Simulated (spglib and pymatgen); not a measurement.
Rb₂Ag₂GeS₄ in C2/c

Space group C2/c (No. 15); a = 7.6534 Å, b = 22.5735 Å, c = 6.4002 Å, α = 90.00°, β = 115.69°, γ = 90.00°

```csv
atom,site,symmetry,x,y,z
Rb,4e,2,0.0000,0.1918,0.2500
Rb,4e,2,0.0000,0.0617,0.7500
Ag,4e,2,0.0000,0.6845,0.2500
Ag,4e,2,0.0000,0.5324,0.2500
Ge,4e,2,0.0000,0.3768,0.2500
S,8f,1,0.1972,0.3192,0.1586
S,8f,1,0.2005,0.5662,0.0476
```

Problem. Generate every atomic position in the conventional cell.

Solution. 36 atoms, in fractional coordinates:

```
atom       x       y       z
----  ------  ------  ------
Rb    0.0000  0.1918  0.2500
Rb    0.0000  0.8082  0.7500
Rb    0.5000  0.3082  0.7500
Rb    0.5000  0.6918  0.2500
Rb    0.0000  0.0617  0.7500
Rb    0.0000  0.9383  0.2500
Rb    0.5000  0.4383  0.2500
Rb    0.5000  0.5617  0.7500
Ag    0.0000  0.3155  0.7500
Ag    0.0000  0.6845  0.2500
Ag    0.5000  0.1845  0.2500
Ag    0.5000  0.8155  0.7500
Ag    0.0000  0.4676  0.7500
Ag    0.0000  0.5324  0.2500
Ag    0.5000  0.0324  0.2500
Ag    0.5000  0.9676  0.7500
Ge    0.0000  0.3768  0.2500
Ge    0.0000  0.6232  0.7500
Ge    0.5000  0.1232  0.7500
Ge    0.5000  0.8768  0.2500
S     0.1972  0.3192  0.1586
S     0.1972  0.6808  0.6586
S     0.3028  0.1808  0.8414
S     0.3028  0.8192  0.3414
S     0.6972  0.1808  0.6586
S     0.6972  0.8192  0.1586
S     0.8028  0.3192  0.3414
S     0.8028  0.6808  0.8414
S     0.2005  0.4338  0.5476
S     0.2005  0.5662  0.0476
S     0.2995  0.0662  0.4524
S     0.2995  0.9338  0.9524
S     0.7005  0.0662  0.0476
S     0.7005  0.9338  0.5476
S     0.7995  0.4338  0.9524
S     0.7995  0.5662  0.4524
```

Coordinates from mp-555852 of the Materials Project (computed, not measured). By spglib and pymatgen, symprec 0.01 Å.
